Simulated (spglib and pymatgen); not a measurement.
Space group Pnma (No. 62); a = 8.8506 Å, b = 4.0137 Å, c = 14.6107 Å, α = 90.00°, β = 90.00°, γ = 90.00°

```
atom  site  symmetry       x       y       z
----  ----  --------  ------  ------  ------
K       4c       .m.  0.4284  0.2500  0.1779
Cd      4c       .m.  0.1717  0.2500  0.9454
Cl      4c       .m.  0.0205  0.2500  0.1030
Cl      4c       .m.  0.1644  0.2500  0.5110
Cl      4c       .m.  0.2076  0.7500  0.2888
```

Question: With the formal charges K +1, Cd +2, Cl -1, give the electrostatic site potentials and the Ewald energy per formula unit.

Answer: Ewald energy -33.38 eV per KCdCl3 (-3220 kJ/mol). Potentials: K (4c) -8.77 V, Cd (4c) -15.37 V, Cl (4c at 0.021, 0.250, 0.103) 10.19 V, Cl (4c at 0.164, 0.250, 0.511) 9.09 V, Cl (4c at 0.208, 0.750, 0.289) 7.96 V (zero of potential: the cell average). This is the point-charge term alone, without repulsion, polarisation or covalency.

Structure: Materials Project mp-23442, relaxed with DFT. Analysis: spglib and pymatgen, 0.01 Å.
